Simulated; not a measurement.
Computed results, one entry a study.

```xyz
34
Lattice="20.839 0.000 0.000 0.000 20.839 0.000 0.000 0.000 20.839" Properties=species:S:1:pos:R:3 subject="H-capped Ge nanocrystal (sphere) with a Si core (34 atoms): cost and accuracy of settings" method="Kohn-Sham DFT, PBE, PAW (set soft_2), plane waves (and 4 further levels or steps)" program="unnamed code" settings_of_one_run="cutoff 420 eV, 1×1×1 k-mesh, fixed occupations" cost="9 runs, 12 min in all on 8 threads of Arm Neoverse V2, shared host (the runs of this entry)" notes="The program’s warnings: xc potential rough in thin density. Between filled and empty levels lie 4.20 eV (at Γ alone); a semilocal functional tends to put such gaps too low. The geometry was built by rule and isn’t relaxed at this level: its force components are 0.55 eV/Å r.m.s. Beside vacuum, support functions can miss their usual error bounds without a warning." free_energy_per_atom="-1132.0053 eV/atom" r_m_s_force_component="0.5477 eV/Å" spacing_of_highest_filled_and_lowest_empty_level="4.197 eV" wall_time_of_the_8_dft_runs="12 min"
Ge    8.280    8.307    8.328
Ge    6.884    9.696    9.726
Si    8.271   11.134   11.152
Ge    9.702    6.894    9.738
Si   11.142    8.314   11.132
Ge    9.734    9.726    6.899
Si   11.150   11.113    8.319
Si    9.731    9.675   12.546
Ge   11.127   11.141   13.966
Si    9.672   12.553    9.710
Ge   11.116   13.925   11.096
Si   12.564    9.690    9.700
Ge   13.940   11.112   11.126
Ge   12.519   12.548   12.554
H     7.416    7.399    7.407
H     6.005    8.836   10.601
H     6.015   10.593    8.842
H     7.443   11.957   12.000
H     8.819    5.991   10.567
H    10.625    6.003    8.830
H    11.971    7.440   12.000
H    10.584    8.863    5.981
H     8.818   10.598    6.011
H    11.951   11.965    7.463
H     8.874    8.898   13.402
H    10.249   12.008   14.831
H    12.013   10.235   14.857
H     8.856   13.392    8.861
H    10.194   14.839   12.016
H    11.999   14.861   10.225
H    13.368    8.859    8.808
H    14.849   12.048   10.246
H    14.848   10.215   11.990
H    13.392   13.433   13.425
```

[Logs are printed without paths, hosts, clocks, repeated set-up lines and the standing remarks that a program may print on its own settings, such as how far it seeks lower states.]

[Hosts, paths, dates, database ids (printed as entryN), source tags and the programs' standing remarks are cut or masked in the printed files.]
